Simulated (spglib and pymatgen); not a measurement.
## BaCrO$_{4}$: a form to analyse

Consider the following.

```
BaCrO4
1.0
    9.15310     0.00000     0.00000
    0.00000     5.53655     0.00000
    0.00000     0.00000     7.36427
Ba Cr O
4 4 16
Cartesian
  6.25935   1.38414   2.54126
  2.89375   4.15241   4.82301
  7.47030   4.15241   6.22340
  1.68280   1.38414   1.14087
  0.52447   1.38414   5.11309
  8.62863   4.15241   2.25118
  4.05208   4.15241   1.43095
  5.10102   1.38414   5.93332
  8.40511   2.81428   1.30657
  0.74799   2.72227   6.05770
  5.32454   2.72227   4.98870
  3.82856   2.81428   2.37557
  3.82856   5.49054   2.37557
  5.32454   0.04601   4.98870
  0.74799   0.04601   6.05770
  8.40511   5.49054   1.30657
  3.56532   1.38414   6.50405
  5.58778   4.15241   0.86022
  1.01123   4.15241   2.82191
  8.14187   1.38414   4.54236
  6.22823   1.38414   7.12545
  2.92487   4.15241   0.23882
  7.50142   4.15241   3.44331
  1.65168   1.38414   3.92096
```

**Question.** Determine the space group and list the independent atoms.

**Answer.** Orthorhombic, point group mmm, Pearson symbol oP24; the primitive cell holds 24 atoms. Sites, in one of the equivalent choices of origin:

Space group Pnma (No. 62); a = 9.153 Å, b = 5.537 Å, c = 7.364 Å, α = β = γ = 90.00°

```tsv
atom	site	symmetry	x	y	z
Ba	4c	.m.	0.1839	0.2500	0.1549
Cr	4c	.m.	0.0573	0.2500	0.6943
O	8d	1	0.0817	0.0083	0.8226
O	4c	.m.	0.1105	0.7500	0.3832
O	4c	.m.	0.1804	0.2500	0.5324
```

The structure is the DFT-relaxed one (GGA, GGA+U or r2SCAN) of Materials Project entry mp-18571. Worked out with spglib and pymatgen to 0.01 Å.
